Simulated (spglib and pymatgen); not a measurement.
Simulated powder pattern, Cu Kα, λ = 1.54184 Å (kinematic, ideal powder, no thermal factors, no anomalous dispersion; the 14 strongest lines at most, above 1 %, up to 2θ = 90°):

```json
[
 {"2θ (°)": "24.89", "I/Imax (%)": "42"},
 {"2θ (°)": "25.05", "I/Imax (%)": "13"},
 {"2θ (°)": "26.01", "I/Imax (%)": "15"},
 {"2θ (°)": "35.78", "I/Imax (%)": "46"},
 {"2θ (°)": "36.31", "I/Imax (%)": "100"},
 {"2θ (°)": "36.42", "I/Imax (%)": "39"},
 {"2θ (°)": "40.26", "I/Imax (%)": "18"},
 {"2θ (°)": "41.53", "I/Imax (%)": "15"},
 {"2θ (°)": "43.74", "I/Imax (%)": "28"},
 {"2θ (°)": "44.03", "I/Imax (%)": "31"},
 {"2θ (°)": "58.18", "I/Imax (%)": "20"},
 {"2θ (°)": "59.86", "I/Imax (%)": "15"},
 {"2θ (°)": "70.94", "I/Imax (%)": "20"},
 {"2θ (°)": "75.47", "I/Imax (%)": "12"}
]
```

Question: Pick the candidate that matches the pattern.
A. DySiNi, Pnma (No. 62), a = 6.8521 Å, b = 4.1396 Å, c = 7.1100 Å, α = β = γ = 90.00°
B. DyZnSi, P-6m2 (No. 187), a = b = 4.0749 Å, c = 4.0499 Å, α = β = 90.00°, γ = 120.00°
C. Gd(SiNi)2, I4/mmm (No. 139), a = b = 3.9690 Å, c = 9.5306 Å, α = β = γ = 90.00°
D. Dy(SiNi)2, I4/mmm (No. 139), a = b = 3.9399 Å, c = 9.4782 Å, α = β = γ = 90.00°

Answer: A, DySiNi, Pnma (No. 62), a = 6.8521 Å, b = 4.1396 Å, c = 7.1100 Å, α = β = γ = 90.00°

Other candidates: Dy(SiNi)2, DFT-relaxed, Materials Project mp-4692; DyZnSi, DFT-relaxed, Materials Project mp-1225041; Gd(SiNi)2, DFT-relaxed, Materials Project mp-20956.

The structure is the DFT-relaxed one (GGA, GGA+U or r2SCAN) of Materials Project entry mp-1212898. By spglib and pymatgen, symprec 0.01 Å.
